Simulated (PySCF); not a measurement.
Gas-phase reaction: i-Si₄H₁₀ + 6 HF = 4 SiH₄ + 3 F₂

Energies from PySCF, thermal terms from the rigid-rotor harmonic-oscillator model, ideal gas at 1 bar. † marks an energy on the PBE0/def2-TZVP geometry and frequencies; other levels use their own. CCSD(T) freezes the core. 6-31G* has spherical d functions here. All species are closed-shell singlets. B3LYP is the form with VWN-RPA correlation. CCSD(T) isn't extrapolated to the basis-set limit. The harmonic model lacks anharmonicity and excited electronic states, which grow with temperature; levels with a mode under 35 cm⁻¹ are left out. Internal rotation in i-Si₄H₁₀ is treated as a harmonic vibration of one conformer, which makes the entropy rough.

| level | ΔE electronic, kJ | ΔH°(298 K), kJ | ΔS°(298 K), J/K | ΔG°(1400 K), kJ |
|---|---|---|---|---|
| B3LYP/6-31G* | 1239 | 1211 | -28 | 1295 |
| BLYP/def2-TZVP† | 1435 | 1400 | -26 | 1482 |
| CCSD(T)/def2-SVP† | 1503 | 1468 | -26 | 1550 |
| PBE/def2-SVP | 1382 | 1348 | -25 | 1426 |
| PBE0/def2-SVP† | 1512 | 1477 | -26 | 1559 |
| r2SCAN/def2-TZVP† | 1559 | 1524 | -26 | 1607 |
| ωB97M-V/def2-TZVP† | 1564 | 1528 | -26 | 1611 |
| ωB97X-V/def2-TZVP† | 1550 | 1515 | -26 | 1597 |
ΔH° is lowest at B3LYP/6-31G* and highest at ωB97M-V/def2-TZVP†. No reference value is set beside these.
